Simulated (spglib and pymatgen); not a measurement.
```
CELL_PARAMETERS angstrom
      5.03469     0.00000     0.00000
     -2.51734     4.36017     0.00000
      0.00000     0.00000     6.82511
ATOMIC_POSITIONS crystal
  Y  0.00000 0.00000 0.00000
  Y  0.00000 0.00000 0.50000
  Fe 0.66667 0.33333 0.00000
  Fe 0.33333 0.66667 0.00000
  Co 0.50000 0.50000 0.71396
  Co 0.50000 0.50000 0.28604
  Co 0.00000 0.50000 0.71396
  Co 0.00000 0.50000 0.28604
  Co 0.50000 0.00000 0.71396
  Co 0.50000 0.00000 0.28604
  B  0.66667 0.33333 0.50000
  B  0.33333 0.66667 0.50000
```

Problem. Give the reciprocal lattice vectors (with 2π) and the volume of the Brillouin zone.

Solution. rows in 1/Å:
```
1.2480  0.7205  0.0000
0.0000  1.4410  0.0000
0.0000  0.0000  0.9206
```

Zone volume 1.656 Å⁻³.

Problem. Reduce the Γ-centred 8×8×5 Monkhorst–Pack mesh by symmetry and time reversal: how many points are left?

Solution. 30 of 320.

Problem. Give a standard band path and its points in this reciprocal basis.

Solution. Several could match; the one computed here: the path of Hinuma et al. (seekpath, lattice type hP2): Γ–M, M–K, K–Γ, Γ–A, A–L, L–H, H–A, L–M, H–K.

```csv
point,k1,k2,k3
Γ,0.0000,0.0000,0.0000
M,0.5000,0.0000,0.0000
K,0.3333,0.3333,0.0000
A,0.0000,0.0000,0.5000
L,0.5000,0.0000,0.5000
H,0.3333,0.3333,0.5000
```

Coordinates from mp-1101797 of the Materials Project (computed, not measured). By spglib and pymatgen, symprec 0.01 Å.
